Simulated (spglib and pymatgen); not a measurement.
# Li4Ca3(SiN3)2 in C2/m

```cif
data_Ca6Li8N12Si4
_chemical_formula_sum 'Li8 Ca6 Si4 N12'
_space_group_name_H-M_alt 'C2/m'
_space_group_IT_number 12
_space_group_name_Hall '-C 2y'
_cell_length_a 5.81920
_cell_length_b 9.75486
_cell_length_c 5.99877
_cell_angle_alpha 90.000
_cell_angle_beta 90.489
_cell_angle_gamma 90.000
loop_
_atom_site_label
_atom_site_type_symbol
_atom_site_symmetry_multiplicity
_atom_site_Wyckoff_symbol
_atom_site_fract_x
_atom_site_fract_y
_atom_site_fract_z
_atom_site_occupancy
Li1 Li 8 j 0.36055 0.32452 0.12629 1
Ca1 Ca 4 h 0.50000 0.18478 0.50000 1
Ca2 Ca 2 b 0.00000 0.50000 0.00000 1
Si1 Si 4 i 0.11896 0.00000 0.33076 1
N1 N 8 j 0.21556 0.14931 0.20924 1
N2 N 4 i 0.19251 0.00000 0.63293 1
```

Task: Do the factor-group analysis of the Γ-point phonons.

Result: Point group 2/m, 15 atoms in the primitive cell, 45 modes. Γ = 11Ag + 10Bg + 10Au + 14Bu. Acoustic: Au + 2Bu. IR active: 9Au + 12Bu. Raman active: 11Ag + 10Bg. Silent: none. (Labels as in phonopy's character tables, standard setting.)

The structure is the DFT-relaxed one (GGA, GGA+U or r2SCAN) of Materials Project entry mp-567219. Worked out with spglib and pymatgen to 0.01 Å.
